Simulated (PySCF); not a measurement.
Gas-phase reaction: 2 HCOOH + 2 C2H5OH + H2 → 6 CH2OH

Computed with PySCF and rigid-rotor harmonic-oscillator thermochemistry at 1 bar. Table values come from the NASA 1993 polynomials. † marks an energy on the PBE0/def2-TZVP geometry and frequencies; other levels use their own. MP2 freezes the core. 6-31G* has spherical d functions here. Open shells (unrestricted): CH2OH (multiplicity 2); the rest are closed-shell singlets. B3LYP is the form with VWN-RPA correlation. MP2 isn't extrapolated to the basis-set limit. The table's entry may be an old estimate for CH2OH (not checked at source).

| level | ΔH°(298 K), kJ |
|---|---|
| table | 1173.6 |
| B3LYP/6-31G* | ___ |
| BLYP/def2-TZVP† | 1056.4 |
| HF/6-31G* | ___ |
| HF/def2-TZVP† | 829.3 |
| MP2/def2-SVP† | 1199.8 |
| MP2/def2-TZVPP† | 1176.1 |
| PBE/def2-TZVP† | 1089.5 |
| PBE0/def2-SVP† | 1098.5 |
| LDA/def2-TZVP† | ___ |
| ωB97M-V/def2-TZVP† | 1124.5 |
| ωB97X-V/def2-TZVP† | ___ |

Question: Fill in the missing entries.

Answer: 
- B3LYP/6-31G*, ΔH°(298 K), kJ: 1136.1
- HF/6-31G*, ΔH°(298 K), kJ: 890.4
- LDA/def2-TZVP†, ΔH°(298 K), kJ: 1210.3
- ωB97X-V/def2-TZVP†, ΔH°(298 K), kJ: 1113.9
